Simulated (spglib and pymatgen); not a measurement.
## Hf4CN3 in R-3m

Space group R-3m, hexagonal axes (No. 166); a = 3.214 Å, b = 3.214 Å, c = 31.478 Å, α = 90.00°, β = 90.00°, γ = 120.00°

```tsv
atom	site	symmetry	x	y	z
Hf	6c	3m	0.0000	0.0000	0.1258
Hf	6c	3m	0.0000	0.0000	0.3743
C	3a	-3m	0.0000	0.0000	0.0000
N	6c	3m	0.0000	0.0000	0.2484
N	3b	-3m	0.0000	0.0000	0.5000
```

Question: Decompose the zone-centre vibrations into irreducible representations and say which are IR or Raman active.

Answer: Point group -3m, 8 atoms in the primitive cell, 24 modes. Γ = 3A1g + 3Eg + 5A2u + 5Eu. Acoustic: A2u + Eu. IR active: 4A2u + 4Eu. Raman active: 3A1g + 3Eg. Silent: none. (Labels as in phonopy's character tables, standard setting.)

Coordinates from mp-1224384 of the Materials Project (computed, not measured). Analysis: spglib and pymatgen, 0.01 Å.
